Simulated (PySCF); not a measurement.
Gas-phase reaction: 3 CH₃SiH₂ + 2 SiH₄ = 5 SiH₃ + C₃H₈

Energies from PySCF, thermal terms from the rigid-rotor harmonic-oscillator model, ideal gas at 1 bar. † marks an energy on the PBE0/def2-TZVP geometry and frequencies; other levels use their own. MP2 freezes the core. 6-31G* has spherical d functions here. Open shells (unrestricted): CH₃SiH₂ (multiplicity 2), SiH₃ (multiplicity 2); the rest are closed-shell singlets. CH₃SiH₂: computed as isolated molecules; such fragments, hydroxides, amides, oligomers or adducts are transient or little studied in the gas. MP2 isn't extrapolated to the basis-set limit; its ΔH°(298 K) is 344.4 kJ in def2-SVP and 385.8 kJ in def2-TZVPP. The harmonic model lacks anharmonicity and excited electronic states, which grow with temperature; levels with a mode under 35 cm⁻¹ are left out. Internal rotation in CH₃SiH₂, C₃H₈ is treated as a harmonic vibration of one conformer, which makes the entropy rough.

```tsv
level	ΔE electronic, kJ	ΔH°(298 K), kJ	ΔS°(298 K), J/K	ΔG°(800 K), kJ
BLYP/def2-TZVP†	372	360	140	250
HF/6-31G*	292	279	141	168
HF/def2-TZVP†	304	293	140	183
MP2/def2-TZVPP†	398	386	140	276
LDA/def2-TZVP†	423	411	140	302
ωB97X-V/def2-TZVP†	408	396	140	286
```
ΔH° is lowest at HF/6-31G* and highest at LDA/def2-TZVP†. No reference value is set beside these.
